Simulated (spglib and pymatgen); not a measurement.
**Tm2SnAu2: one structure**

Given:

```
CELL_PARAMETERS angstrom
      7.84886     0.00000     0.00000
      0.00000     7.84886     0.00000
      0.00000     0.00000     7.47543
ATOMIC_POSITIONS crystal
  Tm 0.67799 0.32201 0.50000
  Tm 0.32201 0.67799 0.50000
  Tm 0.17799 0.17799 0.00000
  Tm 0.82201 0.82201 0.00000
  Tm 0.83864 0.83864 0.50000
  Tm 0.16136 0.16136 0.50000
  Tm 0.66136 0.33864 0.00000
  Tm 0.33864 0.66136 0.00000
  Sn 0.50000 0.00000 0.25000
  Sn 0.50000 0.00000 0.75000
  Sn 0.00000 0.50000 0.25000
  Sn 0.00000 0.50000 0.75000
  Au 0.87189 0.12811 0.23257
  Au 0.12811 0.87189 0.76743
  Au 0.37189 0.37189 0.73257
  Au 0.62811 0.62811 0.26743
  Au 0.12811 0.87189 0.23257
  Au 0.87189 0.12811 0.76743
  Au 0.62811 0.62811 0.73257
  Au 0.37189 0.37189 0.26743
```

Question: Reduce this cell to its standard setting and name the space group.

Answer: Tetragonal, point group 4/mmm, Pearson symbol tP20; the primitive cell holds 20 atoms. Sites, in one of the equivalent choices of origin:

Space group P4₂/mnm (No. 136); a = b = 7.8489 Å, c = 7.4754 Å, α = β = γ = 90.00°

```csv
atom,site,symmetry,x,y,z
Tm,4f,m.2m,0.1780,0.1780,0.0000
Tm,4g,m.2m,0.1614,0.1614,0.5000
Sn,4d,-4..,0.0000,0.5000,0.2500
Au,8j,..m,0.3719,0.3719,0.2674
```

Coordinates from mp-1188107 of the Materials Project (computed, not measured). Worked out with spglib and pymatgen to 0.01 Å.
